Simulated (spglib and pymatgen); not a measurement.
```cif
data_Cd16Dy64Pd16
_chemical_formula_sum 'Dy64 Cd16 Pd16'
_space_group_name_H-M_alt 'F-43m'
_space_group_IT_number 216
_space_group_name_Hall 'F -4 2 3'
_cell_length_a 13.63342
_cell_length_b 13.63342
_cell_length_c 13.63342
_cell_angle_alpha 90.000
_cell_angle_beta 90.000
_cell_angle_gamma 90.000
loop_
_atom_site_label
_atom_site_type_symbol
_atom_site_symmetry_multiplicity
_atom_site_Wyckoff_symbol
_atom_site_fract_x
_atom_site_fract_y
_atom_site_fract_z
_atom_site_occupancy
Dy1 Dy 16 e 0.85391 0.85391 0.85391 1
Dy2 Dy 24 f 0.00000 0.00000 0.31020 1
Dy3 Dy 24 g 0.06544 0.25000 0.25000 1
Cd1 Cd 16 e 0.08172 0.08172 0.08172 1
Pd1 Pd 16 e 0.64460 0.64460 0.64460 1
```

Task: How many optical modes are there at Γ, of which symmetry, and which show in IR and Raman spectra?

Result: Point group -43m, 24 atoms in the primitive cell, 72 modes. Γ = 5A1 + 5E + 7T1 + 12T2. Acoustic: T2. IR active: 11T2. Raman active: 5A1 + 5E + 11T2. Silent: 7T1. (Labels as in phonopy's character tables, standard setting.)

Structure: Materials Project mp-1212939, relaxed with DFT. By spglib and pymatgen, symprec 0.01 Å.
